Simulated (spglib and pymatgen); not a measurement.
## Y₂Si₃Rh structure problem

```
CELL_PARAMETERS angstrom
      8.18335     0.00000     0.00000
     -4.09168     7.08699     0.00000
      0.00000     0.00000     7.97288
ATOMIC_POSITIONS crystal
  Y  0.00000 0.00000 0.75000
  Y  0.00000 0.00000 0.25000
  Y  0.50399 0.49601 0.75000
  Y  0.49601 0.50399 0.25000
  Y  0.00798 0.50399 0.25000
  Y  0.99202 0.49601 0.75000
  Y  0.50399 0.00798 0.75000
  Y  0.49601 0.99202 0.25000
  Si 0.33253 0.16627 0.49928
  Si 0.66747 0.83373 0.50072
  Si 0.16627 0.33253 0.99928
  Si 0.83373 0.66747 0.00072
  Si 0.83373 0.16627 0.49928
  Si 0.16627 0.83373 0.50072
  Si 0.66747 0.83373 0.99928
  Si 0.33253 0.16627 0.00072
  Si 0.83373 0.66747 0.49928
  Si 0.16627 0.33253 0.50072
  Si 0.16627 0.83373 0.99928
  Si 0.83373 0.16627 0.00072
  Rh 0.66667 0.33333 0.48601
  Rh 0.33333 0.66667 0.51399
  Rh 0.33333 0.66667 0.98601
  Rh 0.66667 0.33333 0.01399
```

Problem. Compute the reciprocal basis b1, b2, b3 (a_i·b_j = 2π δ_ij).

Solution. rows in 1/Å:
```
0.7678  0.4433  0.0000
0.0000  0.8866  0.0000
0.0000  0.0000  0.7881
```

Zone volume 0.5365 Å⁻³.

Problem. How many irreducible k-points remain of a Γ-centred 6×6×6 mesh, with time reversal?

Solution. 28 of 216.

Coordinates from mp-1207724 of the Materials Project (computed, not measured). By spglib and pymatgen, symprec 0.01 Å.
